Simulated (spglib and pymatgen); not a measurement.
## ErPO4: one structure

A powder of ErPO4 is tetragonal.

Simulated powder pattern, Cu Kα, λ = 1.54184 Å (kinematic, ideal powder, no thermal factors, no anomalous dispersion; the 18 strongest lines at most, above 1 %, up to 2θ = 90°):

```
2θ (°)  I/Imax (%)
------  ----------
19.76           63
26.15          100
32.99           29
35.34           70
37.32           22
42.58           22
47.55           14
50.65           22
52.34           55
53.81           14
55.07           11
57.89          7.2
60.78           13
66.03           16
68.58           11
70.92          9.8
74.76           11
78.38           14
```

### Question
Index the lines and give the lattice centring and cell parameters.

### Answer
Centring I, a = b = 6.8147 Å, c = 5.9769 Å, α = β = γ = 90.00°. Lines: 19.76° (101), 26.15° (200), 32.99° (211), 35.34° (112), 37.32° (220), 42.58° (301), 47.55° (103), 50.65° (321), 52.34° (312), 53.81° (400), 55.07° (213), 57.89° (411), 60.78° (420), 66.03° (332), 68.58° (204), 70.92° (431)+(501), 74.76° (224), 78.38° (512). The structure behind the pattern has space group I4₁/amd, origin choice 1 (No. 141); the lines alone need not fix it.

The structure is the DFT-relaxed one (GGA, GGA+U or r2SCAN) of Materials Project entry mp-4006. Analysis: spglib and pymatgen, 0.01 Å.
